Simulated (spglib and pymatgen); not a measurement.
NiPRh: a form to analyse

A powder of NiPRh is hexagonal.

Simulated powder pattern, Cu Kα1, λ = 1.54056 Å (kinematic, ideal powder, no thermal factors, no anomalous dispersion; the 18 strongest lines at most, above 1 %, up to 2θ = 90°):

| 2θ (°) | I/Imax (%) |
|---|---|
| 29.93 | 18 |
| 30.56 | 4.3 |
| 34.69 | 3.9 |
| 39.45 | 100 |
| 43.30 | 39 |
| 46.46 | 29 |
| 51.52 | 18 |
| 53.13 | 19 |
| 53.53 | 5.8 |
| 60.73 | 4.5 |
| 65.03 | 7.6 |
| 68.15 | 4.4 |
| 70.87 | 13 |
| 71.87 | 15 |
| 77.16 | 12 |
| 86.50 | 14 |
| 87.45 | 6.9 |
| 89.04 | 9.0 |

Question: What lattice and cell parameters give these lines?

Answer: Centring P, a = b = 5.9664 Å, c = 3.5448 Å, α = β = 90.00°, γ = 120.00°. Lines: 29.93° (1 1 -2 0), 30.56° (1 0 -1 1), 34.69° (2 0 -2 0), 39.45° (1 1 -2 1), 43.30° (2 0 -2 1), 46.46° (2 1 -3 0), 51.52° (0002), 53.13° (3 0 -3 0), 53.53° (2 1 -3 1), 60.73° (1 1 -2 2), 65.03° (3 1 -4 0), 68.15° (2 2 -4 1), 70.87° (3 1 -4 1), 71.87° (2 1 -3 2), 77.16° (3 0 -3 2), 86.50° (3 2 -5 1), 87.45° (3 1 -4 2), 89.04° (1 1 -2 3). The structure behind the pattern has space group P-62m (No. 189); the lines alone need not fix it.

Structure: Materials Project mp-1079265, relaxed with DFT. (spglib and pymatgen; tolerance 0.01 Å.)
